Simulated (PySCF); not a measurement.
Ga(H)(Et)(OH) (C₂H₇GaO), SMILES C[CH2][GaH][OH].

Coordinates come from a B3LYP-D3(BJ)/def2-SVP optimisation. The structure was generated by enumeration; whether it is a known compound was not checked. Other conformers were not sampled.

Computed with PBE/def2-TZVP in PySCF.

Symmetry labels are those of the subgroup Cs that the program uses (full group Cs).

**Question.** List the valence orbital energies around the gap with their symmetry. (An estimate is asked for; the answer gives what the named calculation found.)

**Answer.** 
```json
[
 {"orbital": "HOMO−7", "symmetry": "A\"", "energy (eV)": "-10.82"},
 {"orbital": "HOMO−6", "symmetry": "A'", "energy (eV)": "-10.45"},
 {"orbital": "HOMO−5", "symmetry": "A'", "energy (eV)": "-9.45"},
 {"orbital": "HOMO−4", "symmetry": "A'", "energy (eV)": "-8.72"},
 {"orbital": "HOMO−3", "symmetry": "A\"", "energy (eV)": "-8.46"},
 {"orbital": "HOMO−2", "symmetry": "A'", "energy (eV)": "-7.55"},
 {"orbital": "HOMO−1", "symmetry": "A\"", "energy (eV)": "-7.00"},
 {"orbital": "HOMO", "symmetry": "A'", "energy (eV)": "-6.38"},
 {"orbital": "LUMO", "symmetry": "A\"", "energy (eV)": "-1.50"},
 {"orbital": "LUMO+1", "symmetry": "A'", "energy (eV)": "-0.60"},
 {"orbital": "LUMO+2", "symmetry": "A'", "energy (eV)": "0.35"},
 {"orbital": "LUMO+3", "symmetry": "A'", "energy (eV)": "0.96"}
]
```
